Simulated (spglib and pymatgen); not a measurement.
Space group C2/c (No. 15); a = 6.8791 Å, b = 8.0380 Å, c = 7.4939 Å, α = γ = 90.00°, β = 117.22°

```json
[
 {"atom": "Ni", "site": "4b", "symmetry": "-1", "x": "0.0000", "y": "0.5000", "z": "0.0000"},
 {"atom": "H", "site": "8f", "symmetry": "1", "x": "0.1311", "y": "0.3031", "z": "0.3002"},
 {"atom": "Se", "site": "4e", "symmetry": "2", "x": "0.0000", "y": "0.1660", "z": "0.7500"},
 {"atom": "O", "site": "4e", "symmetry": "2", "x": "0.0000", "y": "0.3766", "z": "0.2500"},
 {"atom": "O", "site": "8f", "symmetry": "1", "x": "0.3135", "y": "0.4483", "z": "0.0714"},
 {"atom": "O", "site": "8f", "symmetry": "1", "x": "0.3745", "y": "0.2152", "z": "0.3482"}
]
```

Generate every atomic position in the conventional cell.

36 atoms, in fractional coordinates:

```tsv
atom	x	y	z
Ni	0.0000	0.5000	0.0000
Ni	0.0000	0.5000	0.5000
Ni	0.5000	0.0000	0.0000
Ni	0.5000	0.0000	0.5000
H	0.1311	0.3031	0.3002
H	0.1311	0.6969	0.8002
H	0.3689	0.1969	0.6998
H	0.3689	0.8031	0.1998
H	0.6311	0.1969	0.8002
H	0.6311	0.8031	0.3002
H	0.8689	0.3031	0.1998
H	0.8689	0.6969	0.6998
Se	0.0000	0.1660	0.7500
Se	0.0000	0.8340	0.2500
Se	0.5000	0.3340	0.2500
Se	0.5000	0.6660	0.7500
O	0.0000	0.3766	0.2500
O	0.0000	0.6234	0.7500
O	0.5000	0.1234	0.7500
O	0.5000	0.8766	0.2500
O	0.1865	0.0517	0.9286
O	0.1865	0.9483	0.4286
O	0.3135	0.4483	0.0714
O	0.3135	0.5517	0.5714
O	0.6865	0.4483	0.4286
O	0.6865	0.5517	0.9286
O	0.8135	0.0517	0.5714
O	0.8135	0.9483	0.0714
O	0.1255	0.2848	0.6518
O	0.1255	0.7152	0.1518
O	0.3745	0.2152	0.3482
O	0.3745	0.7848	0.8482
O	0.6255	0.2152	0.1518
O	0.6255	0.7848	0.6518
O	0.8745	0.2848	0.8482
O	0.8745	0.7152	0.3482
```

Coordinates from mp-23968 of the Materials Project (computed, not measured). By spglib and pymatgen, symprec 0.01 Å.
